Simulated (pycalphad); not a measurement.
Freezing of Al-Zn-Sn alloys with rising Zn

Computed with pycalphad from the COST 507 light-alloy database (1999), at 1 atm. The database dates from 1999; later assessments differ in places, in temperatures and in the compounds included. Phase fractions are per mole of atoms.

Scheil-Gulliver runs (no diffusion in the solid, steps of 2 K) beside full equilibrium.

| alloy | liquidus (K) | Scheil, half solid (K) | Scheil, 80 % solid (K) | Scheil, invariant end (K) | liquid left at that end | equilibrium solidus (K) |
|---|---|---|---|---|---|---|
| Al-2.78Zn-14.52Sn (at.%) | 870 | 849 | 726 | 471 | 0.13 | 482 |
| Al-3.71Zn-14.52Sn (at.%) | 867 | 845 | 704 | 471 | 0.17 | 477 |
| Al-5.57Zn-14.52Sn (at.%) | ? | ? | ? | 471 | 0.17 | 471 |
| Al-7.42Zn-14.52Sn (at.%) | 857 | 826 | 536 | 471 | 0.17 | 471 |
| Al-14.84Zn-14.52Sn (at.%) | 838 | 788 | 524 | 471 | 0.17 | 471 |

Problem. Complete the blanks.

Solution. 
- Al-5.57Zn-14.52Sn (at.%), liquidus (K): 862
- Al-5.57Zn-14.52Sn (at.%), Scheil, half solid (K): 835
- Al-5.57Zn-14.52Sn (at.%), Scheil, 80 % solid (K): 645
